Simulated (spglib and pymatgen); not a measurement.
SmCd11 structure problem

Space group Pm-3m (No. 221); a = b = c = 9.322 Å, α = β = γ = 90.00°

```tsv
atom	site	symmetry	x	y	z
Sm	3d	4/mm.m	0.0000	0.0000	0.5000
Cd	1b	m-3m	0.5000	0.5000	0.5000
Cd	8g	.3m	0.1572	0.1572	0.1572
Cd	12i	m.m2	0.0000	0.3449	0.3449
Cd	12j	m.m2	0.2659	0.2659	0.5000
```

Primitive lattice vectors (Å):
```
9.3219  0.0000  0.0000
0.0000  9.3219  0.0000
0.0000  0.0000  9.3219
```

### Question
Compute the reciprocal basis b1, b2, b3 (a_i·b_j = 2π δ_ij).

### Answer
rows in 1/Å:
```
0.6740  0.0000  0.0000
0.0000  0.6740  0.0000
0.0000  0.0000  0.6740
```

Zone volume 0.3062 Å⁻³.

### Question
Reduce the Γ-centred 4×4×4 Monkhorst–Pack mesh by symmetry and time reversal: how many points are left?

### Answer
10 of 64.

Structure: Materials Project mp-1203399, relaxed with DFT. Worked out with spglib and pymatgen to 0.01 Å.
